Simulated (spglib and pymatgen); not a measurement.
# TaPt$_{3}$: a form to analyse

```
CELL_PARAMETERS angstrom
      4.59165     0.00000     0.00000
      0.00000     5.57012     0.00000
      0.00000     0.00000     4.89359
ATOMIC_POSITIONS crystal
  Ta 0.50000 0.50000 0.65988
  Ta 0.00000 0.00000 0.34012
  Pt 0.00000 0.25012 0.83397
  Pt 0.00000 0.74988 0.83397
  Pt 0.50000 0.24988 0.16603
  Pt 0.50000 0.75012 0.16603
  Pt 0.00000 0.50000 0.34170
  Pt 0.50000 0.00000 0.65830
```

Q: Give the reciprocal lattice vectors (with 2π) and the volume of the Brillouin zone.

A: rows in 1/Å:
```
1.3684  0.0000  0.0000
0.0000  1.1280  0.0000
0.0000  0.0000  1.2840
```

Zone volume 1.982 Å⁻³.

Q: Reduce the Γ-centred 7×6×7 Monkhorst–Pack mesh by symmetry and time reversal: how many points are left?

A: 64 of 294.

Structure: Materials Project mp-30850, relaxed with DFT. Analysis: spglib and pymatgen, 0.01 Å.
